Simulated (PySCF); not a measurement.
Gas-phase reaction: TiCl4 + O2 = TiO2 + 2 Cl2

Computed with PySCF (xtb for GFN2) and rigid-rotor harmonic-oscillator thermochemistry at 1 bar. The comparison is the NASA 1993 polynomial table, which mixes measured and estimated data. † marks an energy on the PBE0/def2-TZVP geometry and frequencies; other levels use their own. MP2 and CCSD(T) freeze the core. Open shells (unrestricted): O2 (multiplicity 3); the rest are closed-shell singlets. GFN2 has no spin-polarisation term. MP2 isn't extrapolated to the basis-set limit; its ΔH°(298 K) is 481.0 kJ in def2-SVP and 421.2 kJ in def2-TZVPP. CCSD(T) isn't extrapolated to the basis-set limit. The harmonic model lacks anharmonicity and excited electronic states, which grow with temperature; levels with a mode under 35 cm⁻¹ are left out. Soft modes under 120 cm⁻¹ make the harmonic entropy rough for TiCl4. The table's entry may be an old estimate for TiO2 (not checked at source). Warning, large T1 diagnostic: TiCl4, TiO2 (CCSD(T)/def2-SVP†).

log10 K (1 bar standard state):

```
T (K)  table  CCSD(T)/def2-SVP†  GFN2-xTB  MP2/def2-SVP†  PBE/def2-SVP  PBE0/def2-TZVP
-----  -----  -----------------  --------  -------------  ------------  --------------
600    -32.3              -38.8     -26.5          -34.4         -38.2           -36.8
800    -22.5              -27.3     -18.1          -24.0         -26.9           -25.8
1000   -16.6              -20.5     -13.1          -17.9         -20.1           -19.3
1600    -7.8              -10.3      -5.8           -8.7         -10.1            -9.6
2000    -5.0               -7.0      -3.3           -5.6          -6.8            -6.4
```
Ten kJ in ΔG° is worth 0.87 decades in K at 600 K and 0.26 at 2000 K.
